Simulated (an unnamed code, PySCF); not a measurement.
Gas-phase reaction (SMILES): C1[C@H]2C[C@@H]12 -> C1[C@]2C[C@H]12 + H atom; the C-H bond at the site shown breaks (other sites are not compared here).

Geometries: B3LYP-D3(BJ)/def2-TZVP minima from the unnamed code. Valence correlation only, unless marked. UHF or UKS for open shells. Spin-orbit coupling is left out. Non-relativistic. Basis-set limits of correlation are two-point, X^-3; Hartree-Fock from the larger set. The bracket is a focal-point correction in the basis named. Thermal terms are rigid-rotor harmonic-oscillator values from B3LYP-D3(BJ) frequencies (PySCF) at 298.15 K and 1 atm. 1 Eh = 627.5095 kcal/mol. Atoms have translation alone. Electronic entropy comes from spin alone.

```json
[
 {"species": "C1[C@H]2C[C@@H]12", "E, RI-MP2/CBS(cc-pVTZ,cc-pVQZ)+[CCSD(T)-MP2]/cc-pVTZ (unnamed code) (Eh)": "-155.73269", "E, r2SCAN-D4/def2-TZVPD (unnamed code + dftd4) (Eh)": "-155.90958", "H - E (Eh)": "0.09089", "G - E (Eh)": "0.06145"},
 {"species": "C1[C@]2C[C@H]12", "E, RI-MP2/CBS(cc-pVTZ,cc-pVQZ)+[CCSD(T)-MP2]/cc-pVTZ (unnamed code) (Eh)": "-155.04043", "E, r2SCAN-D4/def2-TZVPD (unnamed code + dftd4) (Eh)": "-155.22658", "H - E (Eh)": "0.07779", "G - E (Eh)": "0.04705"},
 {"species": "H atom", "E, RI-MP2/CBS(cc-pVTZ,cc-pVQZ)+[CCSD(T)-MP2]/cc-pVTZ (unnamed code) (Eh)": "-0.49995", "E, r2SCAN-D4/def2-TZVPD (unnamed code + dftd4) (Eh)": "-0.49993", "H - E (Eh)": "0.00236", "G - E (Eh)": "-0.01065"}
]
```

Q: Work out ΔE and ΔH, ΔG, ΔS and the equilibrium constant at 298.15 K at the first level, then ΔH at the second.

A: 
1. ΔE = [(-155.04043) + (-0.49995)] - [(-155.73269)] = 0.19231 Eh = 120.7 kcal/mol at RI-MP2/CBS(cc-pVTZ,cc-pVQZ)+[CCSD(T)-MP2]/cc-pVTZ.
2. The terms H - E add up to -0.01074 Eh, so ΔH = (0.19231 + (-0.01074))×627.5095 = 113.9 kcal/mol.
3. The terms G - E add up to -0.02505 Eh, so ΔG = 105.0 kcal/mol, and ΔS = (-0.01074 - (-0.02505))×627509.5/298.15 = 30.1 cal/(mol K).
4. log10 K = -ΔG/(RT ln 10) = -77.0, with RT ln 10 = 1.3642 kcal/mol.
5. With ΔH and ΔS taken as constant, ΔG changes sign near ΔH/ΔS = 3780 K, a rough figure that leaves out heat capacities.
6. At r2SCAN-D4/def2-TZVPD the same steps give ΔE = 114.9 and ΔH = 108.1 kcal/mol, a shift of -5.8 from the first level.
7. These values are not checked against measurement here, since the tables used lack a sound gas-phase enthalpy of formation for at least one species.
